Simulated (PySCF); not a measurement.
Gas-phase reaction: PH + 2 HPO3 ⇌ 3 HPO2

Energies from PySCF, thermal terms from the rigid-rotor harmonic-oscillator model, ideal gas at 1 bar. † marks an energy on the PBE0/def2-TZVP geometry and frequencies; other levels use their own. 6-31G* has spherical d functions here. Open shells (unrestricted): PH (multiplicity 3); the rest are closed-shell singlets. B3LYP is the form with VWN-RPA correlation. HPO3, HPO2: computed as isolated molecules; such fragments, hydroxides, amides, oligomers or adducts are transient or little studied in the gas.

```
level              ΔH°(298 K), kJ
-----------------  --------------
B3LYP/6-31G*                  ___
HF/def2-TZVP†                 -88
PBE0/def2-QZVP†              -191
r2SCAN/def2-TZVP†            -165
LDA/def2-TZVP†                ___
```

Some entries are withheld; supply them.


- B3LYP/6-31G*, ΔH°(298 K), kJ: -236
- LDA/def2-TZVP†, ΔH°(298 K), kJ: -235
